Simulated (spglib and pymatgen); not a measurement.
Simulated powder pattern, Cu Kα1, λ = 1.54056 Å (kinematic, ideal powder, no thermal factors, no anomalous dispersion; the 14 strongest lines at most, above 1 %, up to 2θ = 90°):

| 2θ (°) | I/Imax (%) |
|---|---|
| 23.00 | 77 |
| 23.08 | 35 |
| 32.03 | 26 |
| 32.81 | 100 |
| 33.47 | 19 |
| 47.01 | 40 |
| 47.16 | 21 |
| 51.98 | 15 |
| 52.99 | 20 |
| 53.10 | 16 |
| 57.59 | 20 |
| 58.15 | 16 |
| 59.41 | 34 |
| 68.79 | 16 |

Q: Which structure gives this pattern?
A) Na2ZnCl4, Pnma (No. 62), a = 13.6434 Å, b = 7.9824 Å, c = 6.3744 Å, α = β = γ = 90.00°
B) NaZnF3, Pnma (No. 62), a = 5.5833 Å, b = 7.7017 Å, c = 5.3505 Å, α = β = γ = 90.00°
C) Na3TiF6, P2₁/c (No. 14), a = 5.5009 Å, b = 5.6862 Å, c = 9.5861 Å, α = γ = 90.00°, β = 123.93°
D) Na2Zn2O3, P4₃2₁2 (No. 96), a = b = 6.1572 Å, c = 9.3432 Å, α = β = γ = 90.00°

A: B, NaZnF3, Pnma (No. 62), a = 5.5833 Å, b = 7.7017 Å, c = 5.3505 Å, α = β = γ = 90.00°

Other candidates: Na2ZnCl4, DFT-relaxed, Materials Project mp-616461; Na3TiF6, DFT-relaxed, Materials Project mp-1210257; Na2Zn2O3, DFT-relaxed, Materials Project mp-554845.

Structure: Materials Project mp-3795, relaxed with DFT. By spglib and pymatgen, symprec 0.01 Å.
